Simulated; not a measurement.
A run for the program: R-r2SCAN/def2-TZVPPD on CH3Cl (SMILES CCl) with ghost functions, monomers drawn apart or pushed together. Files ending in .json are basis or fitting sets from the Basis Set Exchange.

Input for the program:
```yaml
crystal:
  periodic: [false, false, false]
  atoms:
    - {symbol: C, position_ang: [0.57881519, 0.51471070, 7.24282094]}
    - {symbol: Cl, position_ang: [-1.13137121, 0.95577975, 6.91258562]}
    - {symbol: H, position_ang: [1.05644931, 0.30057192, 6.29155047]}
    - {symbol: H, position_ang: [1.05632129, 1.35585542, 7.73609045]}
    - {symbol: H, position_ang: [0.58482363, -0.36035377, 7.88552755]}
basis:
  gaussian:
    orbitals: def2-TZVPPD.json
    ghost_atoms:
      - {symbol: P, position_ang: [0.06903309, 0.04431822, 0.63388333]}
      - {symbol: H, position_ang: [-0.59173559, 1.29651161, 0.60045117]}
      - {symbol: H, position_ang: [0.08817759, -0.09367106, -0.77873763]}
      - {symbol: H, position_ang: [-1.13012025, -0.69348159, 0.78703130]}
hamiltonian:
  xc: {name: r2SCAN}
scf: {lower_state_search: off}
```

What total energy does the run end on?

-500.0808 hartree.
